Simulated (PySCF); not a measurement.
Gas-phase reaction: 3 C₄H₁₀ (n-butane) ⇌ 2 C₃H₆ (cyclic) + 6 CH₃

Energies from PySCF, thermal terms from the rigid-rotor harmonic-oscillator model, ideal gas at 1 bar. Table values come from the NASA 1993 polynomials. S°(298 K) at PBE0/def2-TZVP differs from the NASA 1993 table for C₄H₁₀ (n-butane) (-9 J/mol/K); whether the harmonic model or the table's entry is off was not settled. † marks an energy on the PBE0/def2-TZVP geometry and frequencies; other levels use their own. CCSD(T) freezes the core. 6-31G* has spherical d functions here. Open shells (unrestricted): CH₃ (multiplicity 2); the rest are closed-shell singlets. B3LYP is the form with VWN-RPA correlation. CCSD(T) isn't extrapolated to the basis-set limit. The harmonic model lacks anharmonicity and excited electronic states, which grow with temperature; levels with a mode under 35 cm⁻¹ are left out. Internal rotation in C₄H₁₀ (n-butane) is treated as a harmonic vibration of one conformer, which makes the entropy rough.

| level | ΔH°(298 K), kJ | minus table | ΔG°(1800 K), kJ |
|---|---|---|---|
| table | 1365.4 | - | 85.4 |
| B3LYP/def2-TZVP† | 1260.5 | -104.9 | -88.2 |
| CCSD(T)/def2-SVP† | 1363.6 | -1.8 | 14.9 |
| HF/6-31G* | 983.4 | -382.0 | -436.9 |
| HF/def2-TZVP† | 934.7 | -430.7 | -414.0 |
| PBE/def2-TZVP† | 1330.6 | -34.8 | -18.0 |
| PBE0/def2-TZVP | 1322.7 | -42.7 | -26.0 |
| r2SCAN/def2-TZVP† | 1249.9 | -115.5 | -98.8 |
| LDA/def2-TZVP† | 1631.1 | 265.7 | 282.4 |
| ωB97M-V/def2-TZVP† | 1371.3 | 5.9 | 22.7 |
| ωB97X-V/def2-TZVP† | 1380.2 | 14.8 | 31.6 |
